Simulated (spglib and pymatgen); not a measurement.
Lu3Ga8Cu3: one structure

```cif
data_Cu6Ga16Lu6
_chemical_formula_sum 'Lu6 Ga16 Cu6'
_space_group_name_H-M_alt 'Immm'
_space_group_IT_number 71
_space_group_name_Hall '-I 2 2'
_cell_length_a 4.22415
_cell_length_b 9.49212
_cell_length_c 12.18317
_cell_angle_alpha 90.000
_cell_angle_beta 90.000
_cell_angle_gamma 90.000
loop_
_atom_site_label
_atom_site_type_symbol
_atom_site_symmetry_multiplicity
_atom_site_Wyckoff_symbol
_atom_site_fract_x
_atom_site_fract_y
_atom_site_fract_z
_atom_site_occupancy
Lu1 Lu 2 a 0.00000 0.00000 0.00000 1
Lu2 Lu 4 i 0.00000 0.00000 0.30945 1
Ga1 Ga 8 l 0.00000 0.28844 0.13143 1
Ga2 Ga 8 l 0.00000 0.36807 0.34306 1
Cu1 Cu 2 d 0.00000 0.50000 0.00000 1
Cu2 Cu 4 h 0.00000 0.19683 0.50000 1
```

### Question
Which lines does a powder of this crystal give with Cu Kα radiation (λ = 1.54184 Å)?

### Answer
Simulated powder pattern, Cu Kα, λ = 1.54184 Å (kinematic, ideal powder, no thermal factors, no anomalous dispersion; the 30 strongest lines at most, above 1 %, up to 2θ = 90°):

| 2θ (°) | d (Å) | I/Imax (%) | hkl |
|---|---|---|---|
| 18.70 | 4.746 | 6.4 | (020) |
| 23.05 | 3.859 | 11 | (110) |
| 23.83 | 3.734 | 11 | (013) |
| 30.54 | 2.928 | 25 | (103) |
| 35.01 | 2.563 | 14 | (024) |
| 35.45 | 2.532 | 43 | (130) |
| 35.98 | 2.496 | 26 | (033) |
| 36.05 | 2.492 | 100 | (123) |
| 37.62 | 2.391 | 18 | (114) |
| 37.92 | 2.373 | 7.8 | (040) |
| 38.50 | 2.338 | 16 | (132) |
| 42.82 | 2.112 | 37 | (200) |
| 42.85 | 2.111 | 8.8 | (105) |
| 44.41 | 2.040 | 9.7 | (141) |
| 44.63 | 2.031 | 17 | (006) |
| 46.64 | 1.947 | 7.2 | (134) |
| 48.53 | 1.876 | 5.4 | (051) |
| 52.87 | 1.732 | 5.5 | (150) |
| 53.26 | 1.720 | 10 | (053) |
| 56.45 | 1.630 | 7.3 | (224) |
| 57.13 | 1.612 | 14 | (233) |
| 58.24 | 1.584 | 8.0 | (136) |
| 63.56 | 1.464 | 12 | (206) |
| 67.27 | 1.392 | 8.4 | (163) |
| 70.63 | 1.334 | 8.7 | (253) |
| 70.74 | 1.332 | 11 | (147) |
| 71.62 | 1.318 | 5.5 | (156) |
| 74.00 | 1.281 | 12 | (323) |
| 83.14 | 1.162 | 5.4 | (1 1 10) |
| 89.03 | 1.100 | 11 | (183) |

Coordinates from mp-1104253 of the Materials Project (computed, not measured). (spglib and pymatgen; tolerance 0.01 Å.)
